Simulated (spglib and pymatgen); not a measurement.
# Tb4CdCo structure problem

```
CELL_PARAMETERS angstrom
      0.00000     6.70713     6.70713
      6.70713     0.00000     6.70713
      6.70713     6.70713     0.00000
ATOMIC_POSITIONS crystal
  Tb 0.56137 0.93863 0.56137
  Tb 0.93863 0.56137 0.93863
  Tb 0.56137 0.93863 0.93863
  Tb 0.93863 0.56137 0.56137
  Tb 0.93863 0.93863 0.56137
  Tb 0.56137 0.56137 0.93863
  Tb 0.71083 0.09639 0.09639
  Tb 0.09639 0.71083 0.09639
  Tb 0.09639 0.09639 0.71083
  Tb 0.09639 0.09639 0.09639
  Tb 0.68895 0.68895 0.31105
  Tb 0.31105 0.68895 0.68895
  Tb 0.31105 0.31105 0.68895
  Tb 0.68895 0.31105 0.31105
  Tb 0.31105 0.68895 0.31105
  Tb 0.68895 0.31105 0.68895
  Cd 0.32965 0.32965 0.01105
  Cd 0.32965 0.32965 0.32965
  Cd 0.01105 0.32965 0.32965
  Cd 0.32965 0.01105 0.32965
  Co 0.32820 0.89060 0.89060
  Co 0.89060 0.32820 0.89060
  Co 0.89060 0.89060 0.32820
  Co 0.89060 0.89060 0.89060
```

Task: Compute the reciprocal basis b1, b2, b3 (a_i·b_j = 2π δ_ij).

Result: rows in 1/Å:
```
-0.4684   0.4684   0.4684
 0.4684  -0.4684   0.4684
 0.4684   0.4684  -0.4684
```

Zone volume 0.4111 Å⁻³.

Task: Reduce the Γ-centred 6×6×6 Monkhorst–Pack mesh by symmetry and time reversal: how many points are left?

Result: 16 of 216.

Structure: Materials Project mp-570592, relaxed with DFT. Analysis: spglib and pymatgen, 0.01 Å.
